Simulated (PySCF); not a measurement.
Gas-phase reaction: 3 (CH₃)₂Si = 2 CH₃SiH + C₃H₅ (allyl) + CH₃SiH₂

Computed with PySCF and rigid-rotor harmonic-oscillator thermochemistry at 1 bar. † marks an energy on the PBE0/def2-TZVP geometry and frequencies; other levels use their own. MP2 freezes the core. 6-31G* has spherical d functions here. Open shells (unrestricted): C₃H₅ (allyl) (multiplicity 2), CH₃SiH₂ (multiplicity 2); the rest are closed-shell singlets. (CH₃)₂Si, CH₃SiH, CH₃SiH₂: computed as isolated molecules; such fragments, hydroxides, amides, oligomers or adducts are transient or little studied in the gas. MP2 isn't extrapolated to the basis-set limit. Warning, spin contamination: C₃H₅ (allyl) (HF/6-31G*, HF/def2-TZVP†, MP2/def2-TZVPP†).

HF/6-31G* gives ΔH°(298 K) = 140 kJ.

Q: What do MP2/def2-TZVPP†, ωB97X-V/def2-TZVP†, HF/def2-TZVP† give?

A: MP2/def2-TZVPP†: 322 kJ; ωB97X-V/def2-TZVP†: 286 kJ; HF/def2-TZVP†: 132 kJ. For scale, ΔH°(298 K) is 140 kJ at this level, 304 kJ at ωB97M-V/def2-TZVP†, and runs from 132 to 336 kJ over the 20 levels computed († marks an energy on the PBE0/def2-TZVP geometry).
